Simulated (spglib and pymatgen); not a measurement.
**TbGaPt structure problem**

TbGaPt: orthorhombic, a = 6.9540 Å, b = 4.4214 Å, c = 7.6041 Å, α = 90.00°, β = 90.00°, γ = 90.00°.

Q: Give the spacings of the planes (021) and (1 -1 2) and the angle between them.

A: d(021) = 2.123 Å, d(1 -1 2) = 2.663 Å, angle between normals 112.5°; both lie in the zone [5 1 -2].

Q: Compute d for (011) and (-1 3 3) and their interplanar angle.

A: d(011) = 3.822 Å, d(-1 3 3) = 1.253 Å, angle between normals 10.4°; both lie in the zone [0 -1 1].

Q: Compute d for (2 -1 1) and (-2 0 3) and their interplanar angle.

A: d(2 -1 1) = 2.572 Å, d(-2 0 3) = 2.048 Å, angle between normals 99.3°; both lie in the zone [-3 -8 -2].

Structure: Materials Project mp-22251, relaxed with DFT. Analysis: spglib and pymatgen, 0.01 Å.
